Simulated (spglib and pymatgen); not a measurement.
Space group R-3, hexagonal axes (No. 148); a = b = 5.6509 Å, c = 31.1258 Å, α = β = 90.00°, γ = 120.00°

| atom | site | symmetry | x | y | z |
|---|---|---|---|---|---|
| Zr | 18f | 1 | 0.3367 | 0.0039 | 0.0410 |
| Zr | 18f | 1 | 0.0075 | 0.3318 | 0.2080 |
| O | 3b | -3. | 0.0000 | 0.0000 | 0.5000 |
| O | 6c | 3. | 0.0000 | 0.0000 | 0.2501 |

### Question
Describe the stacking of atomic layers parallel to (001) and the surface mesh of an ideal cut.

### Answer
Surface mesh 5.651 Å × 5.651 Å, angle 120.0°, area 27.65 Å². The stacking repeats (up to a lateral shift) every 10.375 Å. Layers (atoms within 0.1 Å grouped), per mesh:

```tsv
layer	height (Å)	atoms	gap to next (Å)
1	0.00	Zr3	1.32
2	1.32	O	1.31
3	2.63	Zr3	1.29
4	3.91	O	1.29
5	5.20	Zr3	1.31
6	6.51	O	1.32
7	7.83	Zr3	2.55
```

The structure is the DFT-relaxed one (GGA, GGA+U or r2SCAN) of Materials Project entry mp-1215377. Worked out with spglib and pymatgen to 0.01 Å.
